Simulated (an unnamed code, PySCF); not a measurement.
Gas-phase reaction (SMILES): C[Si](F)(F)Cl [chloro-difluoro-methylsilane] + F (HF) → F[Si](F)(F)Cl + C (CH4); hydrogen fluoride cleaves one Si-C bond, a model of a ligand-exchange step.

Structures are relaxed separately at B3LYP-D3(BJ)/def2-TZVP in the unnamed code. Cores are frozen in the correlated levels unless marked. Spin-orbit coupling is left out. Non-relativistic. Basis-set limits of correlation are two-point, X^-3; Hartree-Fock from the larger set. The bracket is a focal-point correction in the basis named. Thermal terms are rigid-rotor harmonic-oscillator values from B3LYP-D3(BJ) frequencies (unnamed code or PySCF) at 298.15 K and 1 atm. 1 Eh = 627.5095 kcal/mol.

| species | E, RI-MP2/CBS(aug-cc-pV(T+d)Z,aug-cc-pV(Q+d)Z)+[CCSD(T)-MP2]/aug-cc-pV(T+d)Z (unnamed code) (Eh) | E, wB97X-V/def2-TZVPD (unnamed code) (Eh) | H - E (Eh) |
|---|---|---|---|
| C[Si](F)(F)Cl | -988.50974 | -989.44385 | 0.05226 |
| F (HF) | -100.39388 | -100.45520 | 0.01259 |
| F[Si](F)(F)Cl | -1048.49307 | -1049.43339 | 0.01742 |
| C (CH4) | -40.46129 | -40.51531 | 0.04840 |

Work out ΔE and ΔH at 298.15 K at the first level, then ΔH at the second.


1. ΔE = [(-1048.49307) + (-40.46129)] - [(-988.50974) + (-100.39388)] = -0.05074 Eh = -31.8 kcal/mol at RI-MP2/CBS(aug-cc-pV(T+d)Z,aug-cc-pV(Q+d)Z)+[CCSD(T)-MP2]/aug-cc-pV(T+d)Z.
2. The terms H - E add up to 0.00097 Eh, so ΔH = (-0.05074 + (0.00097))×627.5095 = -31.2 kcal/mol.
3. At wB97X-V/def2-TZVPD the same steps give ΔE = -31.2 and ΔH = -30.5 kcal/mol, a shift of +0.7 from the first level.
4. These values are not checked against measurement here, since the tables used lack a sound gas-phase enthalpy of formation for at least one species.
